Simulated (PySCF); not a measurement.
Gas-phase reaction: Cu₃Cl₃ + 3 BrCl → 3 CuBr + 3 Cl₂

Energies from PySCF (xtb for GFN2), thermal terms from the rigid-rotor harmonic-oscillator model, ideal gas at 1 bar. † marks an energy on the PBE0/def2-TZVP geometry and frequencies; other levels use their own. MP2 and CCSD(T) freeze the core. 6-31G* has spherical d functions here. All species are closed-shell singlets. B3LYP is the form with VWN-RPA correlation. Br, Cu: all electrons, no relativistic terms. MP2 isn't extrapolated to the basis-set limit. CCSD(T) isn't extrapolated to the basis-set limit. Warning, large T1 diagnostic: Cu₃Cl₃, CuBr (CCSD(T)/def2-SVP†).

| level | ΔH°(298 K), kJ |
|---|---|
| B3LYP/6-31G* | 815 |
| B3LYP/def2-TZVP† | 517 |
| CCSD(T)/def2-SVP† | 651 |
| GFN2-xTB | ___ |
| MP2/def2-SVP† | ___ |
| PBE0/def2-TZVP | ___ |
| r2SCAN/def2-TZVP† | 637 |
| LDA/def2-TZVP† | 706 |
| ωB97X-V/def2-TZVP† | ___ |

Problem. Complete the blanks.

Solution. 
- GFN2-xTB, ΔH°(298 K), kJ: 423
- MP2/def2-SVP†, ΔH°(298 K), kJ: 676
- PBE0/def2-TZVP, ΔH°(298 K), kJ: 551
- ωB97X-V/def2-TZVP†, ΔH°(298 K), kJ: 571
